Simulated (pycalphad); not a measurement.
Phase fractions of Al-37.15Cu-2.274Mg (wt.%)

Source of the numbers: pycalphad with the COST 507 light-alloy database (1999); pressure 1 atm. The database dates from 1999; later assessments differ in places, in temperatures and in the compounds included. Amounts are mole fractions of atoms. Kinetics are ignored, which matters at the lower temperatures.

| T (K) | LIQUID | ALCU_THETA | FCC_A1 | SPHASE |
|---|---|---|---|---|
| 825 | 1.000 | - | - | - |
| 775 | - | 0.528 | 0.393 | 0.078 |
| 725 | - | 0.526 | 0.380 | 0.095 |
| 675 | - | 0.521 | 0.374 | 0.105 |
| 625 | - | 0.516 | 0.371 | 0.113 |
| 575 | - | 0.512 | 0.370 | 0.119 |
| 525 | - | 0.509 | 0.369 | 0.122 |
| 475 | - | 0.506 | 0.368 | 0.125 |
| 425 | - | 0.505 | 0.368 | 0.127 |
| 375 | - | 0.504 | 0.368 | 0.127 |

Database names, with the compositions (at.%) that they take in these runs: ALCU_THETA: Al 67 Cu 32; SPHASE: Al 50 Cu 25 Mg 25. FCC_A1 is fcc.
